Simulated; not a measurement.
Dissociation curve of SiH, doublet.

Levels of theory: CASSCF(5,5)/cc-pVDZ.

The active space was taken from AVAS on the full valence shells. The lowest solution found at each distance is kept, so the active orbitals can change their character along the curve. Natural occupation numbers of the active orbitals:

```json
[
 {"R / Å": "1.15", "occupations": "1.99 1.92 1.00 0.07 0.01"},
 {"R / Å": "1.23", "occupations": "1.99 1.93 1.00 0.07 0.02"},
 {"R / Å": "1.28", "occupations": "1.99 1.93 1.00 0.07 0.02"},
 {"R / Å": "1.38", "occupations": "1.98 1.93 1.00 0.07 0.02"},
 {"R / Å": "1.46", "occupations": "1.98 1.93 1.00 0.07 0.02"},
 {"R / Å": "1.48", "occupations": "1.98 1.93 1.00 0.06 0.02"},
 {"R / Å": "1.53", "occupations": "1.98 1.93 1.00 0.06 0.03"},
 {"R / Å": "1.57", "occupations": "1.98 1.93 1.00 0.06 0.03"},
 {"R / Å": "1.63", "occupations": "1.97 1.93 1.00 0.06 0.03"},
 {"R / Å": "1.69", "occupations": "1.97 1.93 1.00 0.06 0.04"},
 {"R / Å": "1.79", "occupations": "1.97 1.93 1.00 0.06 0.05"},
 {"R / Å": "1.93", "occupations": "1.96 1.92 1.00 0.07 0.06"},
 {"R / Å": "2.11", "occupations": "1.96 1.89 1.00 0.10 0.05"},
 {"R / Å": "2.31", "occupations": "1.96 1.85 1.00 0.15 0.05"},
 {"R / Å": "2.51", "occupations": "1.96 1.78 1.00 0.22 0.05"},
 {"R / Å": "2.73", "occupations": "1.96 1.68 1.00 0.32 0.05"},
 {"R / Å": "3.05", "occupations": "1.96 1.50 1.00 0.50 0.04"},
 {"R / Å": "3.43", "occupations": "1.96 1.31 1.00 0.69 0.04"},
 {"R / Å": "3.81", "occupations": "1.96 1.19 1.00 0.81 0.04"},
 {"R / Å": "4.13", "occupations": "1.96 1.12 1.00 0.87 0.04"},
 {"R / Å": "4.63", "occupations": "1.96 1.06 1.00 0.94 0.04"}
]
```
